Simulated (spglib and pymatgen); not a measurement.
Consider the following.

```xyz
14
Lattice="-4.1050 4.1050 3.9170 4.1050 -4.1050 3.9170 4.1050 4.1050 -3.9170" Properties=species:S:1:pos:R:3 pbc="T T T"
Sr     0.0000     0.0000     5.8755
Sr     0.0000     0.0000     1.9585
Cu     5.2180     1.1130     2.6557
Cu    -1.1130     2.9920     1.2613
Cu    -1.1130     5.2180     2.6557
Cu     5.2180    -1.1130     1.2613
Cu     2.9920    -1.1130     2.6557
Cu     1.1130     5.2180     1.2613
Cu     1.1130     2.9920     2.6557
Cu     2.9920     1.1130     1.2613
Sn     5.4237     1.3187     0.0000
Sn    -1.3187     2.7863     3.9170
Sn     2.7863     1.3187     3.9170
Sn     1.3187     2.7863     0.0000
```

### Question
Determine the space group and list the independent atoms.

### Answer
Tetragonal, point group 4/mmm, Pearson symbol tI28; the primitive cell holds 14 atoms. Sites, in one of the equivalent choices of origin:

Space group I4/mcm (No. 140); a = b = 8.210 Å, c = 7.834 Å, α = β = γ = 90.00°

| atom | site | symmetry | x | y | z |
|---|---|---|---|---|---|
| Sr | 4a | 422 | 0.0000 | 0.0000 | 0.2500 |
| Cu | 16l | ..m | 0.3644 | 0.1356 | 0.1610 |
| Sn | 8h | m.2m | 0.1606 | 0.3394 | 0.0000 |

The structure is the DFT-relaxed one (GGA, GGA+U or r2SCAN) of Materials Project entry mp-1104488. By spglib and pymatgen, symprec 0.01 Å.
